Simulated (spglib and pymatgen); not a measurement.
```
TiBe
1.0
    2.92926     0.00000     0.00000
    0.00000     2.92926     0.00000
    0.00000     0.00000     2.92926
Ti Be
1 1
Direct
  0.50000   0.50000   0.50000
  0.00000   0.00000   0.00000
```

### Question
Compute the reciprocal basis b1, b2, b3 (a_i·b_j = 2π δ_ij).

### Answer
rows in 1/Å:
```
2.1450  0.0000  0.0000
0.0000  2.1450  0.0000
0.0000  0.0000  2.1450
```

Zone volume 9.869 Å⁻³.

### Question
How many irreducible k-points remain of a Γ-centred 15×15×15 mesh, with time reversal?

### Answer
120 of 3375.

Coordinates from mp-11279 of the Materials Project (computed, not measured). (spglib and pymatgen; tolerance 0.01 Å.)
